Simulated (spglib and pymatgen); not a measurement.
**Sr(AlAu)$_{2}$: one structure**

```
CELL_PARAMETERS angstrom
      4.48782     0.00000     0.00000
      0.00000     4.48782     0.00000
      0.00000     0.00000    10.53942
ATOMIC_POSITIONS crystal
  Sr 0.00000 0.50000 0.24885
  Sr 0.50000 0.00000 0.75115
  Al 0.00000 0.00000 0.50000
  Al 0.50000 0.50000 0.50000
  Al 0.00000 0.50000 0.87565
  Al 0.50000 0.00000 0.12435
  Au 0.00000 0.00000 0.00000
  Au 0.50000 0.50000 0.00000
  Au 0.00000 0.50000 0.62891
  Au 0.50000 0.00000 0.37109
```

### Question
Give it as an XYZ file.

### Answer

```xyz
10
Lattice="4.4878 0.0000 0.0000 0.0000 4.4878 0.0000 0.0000 0.0000 10.5394" Properties=species:S:1:pos:R:3 pbc="T T T"
Sr     0.0000     2.2439     2.6227
Sr     2.2439     0.0000     7.9167
Al     0.0000     0.0000     5.2697
Al     2.2439     2.2439     5.2697
Al     0.0000     2.2439     9.2288
Al     2.2439     0.0000     1.3106
Au     0.0000     0.0000     0.0000
Au     2.2439     2.2439     0.0000
Au     0.0000     2.2439     6.6283
Au     2.2439     0.0000     3.9111
```

The structure is the DFT-relaxed one (GGA, GGA+U or r2SCAN) of Materials Project entry mp-1079278. By spglib and pymatgen, symprec 0.01 Å.
